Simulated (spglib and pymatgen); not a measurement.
```cif
data_Ce2Lu6
_chemical_formula_sum 'Ce2 Lu6'
_space_group_name_H-M_alt 'P63/mmc'
_space_group_IT_number 194
_space_group_name_Hall '-P 6c 2c'
_cell_length_a 7.05934
_cell_length_b 7.05934
_cell_length_c 5.63543
_cell_angle_alpha 90.000
_cell_angle_beta 90.000
_cell_angle_gamma 120.000
loop_
_atom_site_label
_atom_site_type_symbol
_atom_site_symmetry_multiplicity
_atom_site_Wyckoff_symbol
_atom_site_fract_x
_atom_site_fract_y
_atom_site_fract_z
_atom_site_occupancy
Ce1 Ce 2 d 0.66667 0.33333 0.25000 1
Lu1 Lu 6 h 0.16593 0.33187 0.25000 1
```

**Question.** How many optical modes are there at Γ, of which symmetry, and which show in IR and Raman spectra?

**Answer.** Point group 6/mmm, 8 atoms in the primitive cell, 24 modes. Γ = A1g + A2g + 2B1g + E1g + 3E2g + 2A2u + B1u + B2u + 3E1u + E2u. Acoustic: A2u + E1u. IR active: A2u + 2E1u. Raman active: A1g + E1g + 3E2g. Silent: A2g + 2B1g + B1u + B2u + E2u. (Labels as in phonopy's character tables, standard setting.)

Structure: Materials Project mp-1006323, relaxed with DFT. (spglib and pymatgen; tolerance 0.01 Å.)
